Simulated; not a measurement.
A self-consistent single point of the (001) slab of KTaO3 (cut from a parent of space group no. 221; 10 atoms in the cell) with the unnamed code.

Method of the run: PBE (plane waves, PAW; the unnamed code).

```xyz
10
Lattice="4.0099 0.0000 0.0000 0.0000 4.0099 0.0000 0.0000 0.0000 20.0150" Properties=species:S:1:pos:R:3 pbc="T T T"
K      0.0000     0.0000     9.0050
Ta     2.0050     2.0050     7.0000
O      2.0050     0.0000     7.0000
O      0.0000     2.0050     7.0000
O      2.0050     2.0050     9.0050
K      0.0000     0.0000    13.0150
Ta     2.0050     2.0050    11.0100
O      2.0050     0.0000    11.0100
O      0.0000     2.0050    11.0100
O      2.0050     2.0050    13.0150
```

Reference input (self-consistent single point, DFT, PBE, plane waves, default PAW files): basis.ecutwfc = 420 eV; kpoints.mp_grid.grid = 6 6 1; hamiltonian.xc = pbe; hamiltonian.pseudopotentials = {kind: paw} (the program's default PAW files); scf.occupations.method = fermi_dirac; scf.occupations.width = 0.02 eV. This run's input differs from it in these lines:

Input for the unnamed code:
```diff
@@ -21,3 +21,3 @@
   mp_grid:
-    grid: [6, 6, 1]
+    grid: [7, 7, 1]
 hamiltonian:
```

The program printed (abridged):

```
SCF iter   1: F=—  HF=-26353.717686 eV  |F-HF|=—  |Δ(HF+E_count)|=         —  Δρ=6.63e-3  dr2=9.57e-1  ethr=1.77e-3  ⟨swp⟩=6.6  Hψ=2016  notcnv=0  defer=1
all-band conjugate gradients solve this SCF's bands
preconditioner: auto → Resta (q_TF=auto, 2.163 Å⁻¹)
SCF iter   2: F=—  HF=-26353.907132 eV  |F-HF|=—  |Δ(HF+E_count)|=   1.89e-1  Δρ=3.75e-2  dr2=2.19e1  ethr=1.20e-3  ⟨swp⟩=2.8  Hψ=818  notcnv=0  defer=59  recentre
   [... lines left out ...]
SCF iter  12: F=—  HF=-26353.594731 eV  |F-HF|=—  |Δ(HF+E_count)|=   5.13e-5  Δρ=7.22e-5  dr2=1.10e-4  ethr=9.42e-7  ⟨swp⟩=1.3  Hψ=463  notcnv=0  defer=43
SCF iter  13: F=—  HF=-26353.594705 eV  |F-HF|=—  |Δ(HF+E_count)|=   2.60e-5  Δρ=1.78e-5  dr2=7.07e-6  ethr=1.37e-7  ⟨swp⟩=1.0  Hψ=457  notcnv=0  defer=43
SCF iter  14: F=—  HF=-26353.596458 eV  |F-HF|=—  |Δ(HF+E_count)|=   1.75e-3  Δρ=1.62e-5  dr2=4.45e-7  ethr=8.83e-9  ⟨swp⟩=2.1  Hψ=862  notcnv=0  defer=43
SCF iter  15: F=-26353.596458 eV  HF=-26353.596458 eV  |F-HF|=5.74e-9  |Δ(HF+E_count)|=   3.56e-8  Δρ=9.07e-6  dr2=9.12e-8  ethr=1.25e-10  ⟨swp⟩=13.8  Hψ=2466  notcnv=0
SCF 1 converged in 15 iterations: F = -26353.596458 eV  dr2 = 9.12e-8
Free energy (F): -26353.596458 eV
Internal energy: -26353.593854 eV  (E = F + TS)
E sigma→0 (E₀):  -26353.595156 eV
Entropy (-TS):   -0.002604 eV (-0.260 meV/atom)
Fermi energy:    1.619534 eV
--- Forces (eV/Å), atoms counted from 1 ---
  atom   1  K      0.00000000    -0.00000000     0.47634840
  atom   2  Ta     0.00000000     0.00000000     5.46287321
  atom   3  O     -0.00000000    -0.00000000    -1.45957229
  atom   4  O     -0.00000000     0.00000000    -1.45957229
  atom   5  O     -0.00000000     0.00000000    -5.13837265
  atom   6  K      0.00000000     0.00000000     0.55311808
  atom   7  Ta     0.00000000     0.00000000     6.40157456
  atom   8  O     -0.00000000     0.00000000    -1.04309343
  atom   9  O     -0.00000000     0.00000000    -1.04309343
  atom  10  O     -0.00000000    -0.00000000    -2.75015353
--- Stress (GPa, compression-positive) ---
       -0.834353       0.000000      -0.000000
        0.000000      -0.834353       0.000000
       -0.000000       0.000000      -2.642384
  P = ⅓ Tr σ = -1.4370 GPa (-14.370 kbar)
  The stress holds the Pulay correction. Without it, at fixed plane waves, as pw.x and ABINIT print it: P = -1.6593 GPa
```

The run converged in 15 iterations. Against the reference run the free energy is nearly the same (within 1 meV/atom) and the largest force goes from 6.365 to 6.402 eV/Å.

The starting cell has typed, rounded lattice constants, without a prior relaxation at this level. The slab is cut from that crystal, and its faces are unrelaxed. Its lattice was rescaled by up to half a per cent. Spin polarisation is off. The two faces of this cut differ, and no dipole correction was used. Forces in this geometry exceed 1 eV/Å.
